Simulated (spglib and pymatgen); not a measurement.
# KCdF3 in Pm-3m

```cif
data_CdF3K
_chemical_formula_sum 'K1 Cd1 F3'
_space_group_name_H-M_alt 'Pm-3m'
_space_group_IT_number 221
_space_group_name_Hall '-P 4 2 3'
_cell_length_a 4.38209
_cell_length_b 4.38209
_cell_length_c 4.38209
_cell_angle_alpha 90.000
_cell_angle_beta 90.000
_cell_angle_gamma 90.000
loop_
_atom_site_label
_atom_site_type_symbol
_atom_site_symmetry_multiplicity
_atom_site_Wyckoff_symbol
_atom_site_fract_x
_atom_site_fract_y
_atom_site_fract_z
_atom_site_occupancy
K1 K 1 a 0.00000 0.00000 0.00000 1
Cd1 Cd 1 b 0.50000 0.50000 0.50000 1
F1 F 3 c 0.00000 0.50000 0.50000 1
```

**Question.** Decompose the zone-centre vibrations into irreducible representations and say which are IR or Raman active.

**Answer.** Point group m-3m, 5 atoms in the primitive cell, 15 modes. Γ = 4T1u + T2u. Acoustic: T1u. IR active: 3T1u. Raman active: none. Silent: T2u. (Labels as in phonopy's character tables, standard setting.)

**Question.** Can this crystal be polar, piezoelectric or chiral, and how many independent tensor components has it?

**Answer.** 
* **Point group**: m-3m
* **Centre of inversion**: yes
* **Chiral (Sohncke) group**: no
* **Spontaneous polarisation**: forbidden
* **Dielectric tensor**: 1 independent; non-zero ε11, ε22, ε33
* **Piezoelectric tensor**: all zero
* **Elastic tensor**: 3 independent; non-zero C11, C12, C13, C22, C23, C33, C44, C55, C66

(Cartesian frame: a along x, b in the xy plane; Voigt indices.)

Coordinates from mp-10175 of the Materials Project (computed, not measured). Worked out with spglib and pymatgen to 0.01 Å.
